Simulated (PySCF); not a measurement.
Gas-phase reaction: GeH3Cl + Cl2 = GeH2Cl2 + HCl

Computed with PySCF and rigid-rotor harmonic-oscillator thermochemistry at 1 bar. † marks an energy on the PBE0/def2-TZVP geometry and frequencies. CCSD(T) freezes the core. All species are closed-shell singlets. B3LYP is the form with VWN-RPA correlation. Ge: all electrons, no relativistic terms. CCSD(T) isn't extrapolated to the basis-set limit; its ΔH°(298 K) is -258.9 kJ in def2-SVP and -249.8 kJ in def2-TZVPP. The harmonic model lacks anharmonicity and excited electronic states, which grow with temperature; levels with a mode under 35 cm⁻¹ are left out.

ΔH° and ΔS° at 298 K: B3LYP/def2-TZVP† -231 kJ, 1 J/K; BLYP/def2-TZVP† -220 kJ, 1 J/K; CCSD(T)/def2-TZVPP† -250 kJ, 1 J/K; HF/def2-TZVP† -257 kJ, 1 J/K.

Q: With the heat capacities included, give log10 K (1 bar) at 800, 1200, 1600, 1800, 2500 K from B3LYP/def2-TZVP†, BLYP/def2-TZVP†, CCSD(T)/def2-TZVPP†, HF/def2-TZVP†.

A: 
```json
[
 {"T (K)": "800", "B3LYP/def2-TZVP†": "15.2", "BLYP/def2-TZVP†": "14.5", "CCSD(T)/def2-TZVPP†": "16.5", "HF/def2-TZVP†": "17.0"},
 {"T (K)": "1200", "B3LYP/def2-TZVP†": "10.2", "BLYP/def2-TZVP†": "9.8", "CCSD(T)/def2-TZVPP†": "11.1", "HF/def2-TZVP†": "11.4"},
 {"T (K)": "1600", "B3LYP/def2-TZVP†": "7.7", "BLYP/def2-TZVP†": "7.4", "CCSD(T)/def2-TZVPP†": "8.4", "HF/def2-TZVP†": "8.6"},
 {"T (K)": "1800", "B3LYP/def2-TZVP†": "6.9", "BLYP/def2-TZVP†": "6.6", "CCSD(T)/def2-TZVPP†": "7.5", "HF/def2-TZVP†": "7.7"},
 {"T (K)": "2500", "B3LYP/def2-TZVP†": "5.0", "BLYP/def2-TZVP†": "4.8", "CCSD(T)/def2-TZVPP†": "5.4", "HF/def2-TZVP†": "5.6"}
]
```
